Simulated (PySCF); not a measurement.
Gas-phase reaction: 2 S2O + 4 F2 ⇌ 4 SF2 + O2

Method: PySCF energies plus ideal-gas RRHO corrections (1 bar). The comparison is the NASA 1993 polynomial table, which mixes measured and estimated data. After a fit of one offset per element over all species, the range-separated, M06-2X, PBE0/def2-QZVP and CCSD(T)/def2-TZVPP enthalpies, where run, lie to one side of the table for S2O (+20 kJ/mol): a fault of the table's entry, another state or a shared error of the levels is possible; this was not checked at source. † marks an energy on the PBE0/def2-TZVP geometry and frequencies; other levels use their own. CCSD(T) freezes the core. Open shells (unrestricted): O2 (multiplicity 3); the rest are closed-shell singlets. CCSD(T) isn't extrapolated to the basis-set limit; its ΔH°(298 K) is -1023.9 kJ in def2-SVP and -1057.5 kJ in def2-TZVPP. The harmonic model lacks anharmonicity and excited electronic states, which grow with temperature; levels with a mode under 35 cm⁻¹ are left out. The table's entry may be an old estimate for S2O, SF2 (not checked at source). Warning, large T1 diagnostic: S2O (CCSD(T)/def2-SVP†, CCSD(T)/def2-TZVPP†).

```json
[
 {"level": "table", "ΔH°(298 K), kJ": "-1073.6", "minus table": "-", "ΔG°(1000 K), kJ": "-963.7"},
 {"level": "CCSD(T)/def2-SVP†", "ΔH°(298 K), kJ": "-1023.9", "minus table": "49.7", "ΔG°(1000 K), kJ": "-919.9"},
 {"level": "CCSD(T)/def2-TZVPP†", "ΔH°(298 K), kJ": "-1057.5", "minus table": "16.1", "ΔG°(1000 K), kJ": "-953.5"},
 {"level": "PBE/def2-SVP", "ΔH°(298 K), kJ": "-984.7", "minus table": "88.9", "ΔG°(1000 K), kJ": "-881.9"},
 {"level": "PBE0/def2-QZVP†", "ΔH°(298 K), kJ": "-1135.5", "minus table": "-61.9", "ΔG°(1000 K), kJ": "-1031.5"},
 {"level": "PBE0/def2-TZVP", "ΔH°(298 K), kJ": "-1117.9", "minus table": "-44.3", "ΔG°(1000 K), kJ": "-1013.9"},
 {"level": "ωB97M-V/def2-TZVP†", "ΔH°(298 K), kJ": "-1165.2", "minus table": "-91.6", "ΔG°(1000 K), kJ": "-1061.3"},
 {"level": "ωB97X-V/def2-TZVP†", "ΔH°(298 K), kJ": "-1173.9", "minus table": "-100.3", "ΔG°(1000 K), kJ": "-1070.0"}
]
```
